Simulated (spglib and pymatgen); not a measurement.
Simulated powder pattern, Cu Kα1, λ = 1.54056 Å (kinematic, ideal powder, no thermal factors, no anomalous dispersion; the 14 strongest lines at most, above 1 %, up to 2θ = 90°):

```json
[
 {"2θ (°)": "19.41", "I/Imax (%)": "14"},
 {"2θ (°)": "22.64", "I/Imax (%)": "33"},
 {"2θ (°)": "28.06", "I/Imax (%)": "13"},
 {"2θ (°)": "31.69", "I/Imax (%)": "11"},
 {"2θ (°)": "36.84", "I/Imax (%)": "100"},
 {"2θ (°)": "38.49", "I/Imax (%)": "58"},
 {"2θ (°)": "43.16", "I/Imax (%)": "15"},
 {"2θ (°)": "45.12", "I/Imax (%)": "11"},
 {"2θ (°)": "55.57", "I/Imax (%)": "20"},
 {"2θ (°)": "65.26", "I/Imax (%)": "7.7"},
 {"2θ (°)": "68.55", "I/Imax (%)": "32"},
 {"2θ (°)": "72.85", "I/Imax (%)": "6.1"},
 {"2θ (°)": "73.32", "I/Imax (%)": "6.3"},
 {"2θ (°)": "82.48", "I/Imax (%)": "6.3"}
]
```

Which structure gives this pattern?
(A) Ce2In8Pt, P4/mmm (No. 123), a = b = 4.7356 Å, c = 12.1654 Å, α = β = γ = 90.00°
(B) CeIn7Pt2, I4/mmm (No. 139), a = b = 4.6738 Å, c = 21.6618 Å, α = β = γ = 90.00°
(C) GdInPt4, F-43m (No. 216), a = b = c = 7.6126 Å, α = β = γ = 90.00°
(D) Ce2InPt2, P4/mbm (No. 127), a = b = 7.8336 Å, c = 3.8083 Å, α = β = γ = 90.00°

B, CeIn7Pt2, I4/mmm (No. 139), a = b = 4.6738 Å, c = 21.6618 Å, α = β = γ = 90.00°

Other candidates: GdInPt4, DFT-relaxed, Materials Project mp-1072097; Ce2In8Pt, DFT-relaxed, Materials Project mp-1103614; Ce2InPt2, DFT-relaxed, Materials Project mp-20357.

The structure is the DFT-relaxed one (GGA, GGA+U or r2SCAN) of Materials Project entry mp-1078439. Worked out with spglib and pymatgen to 0.01 Å.
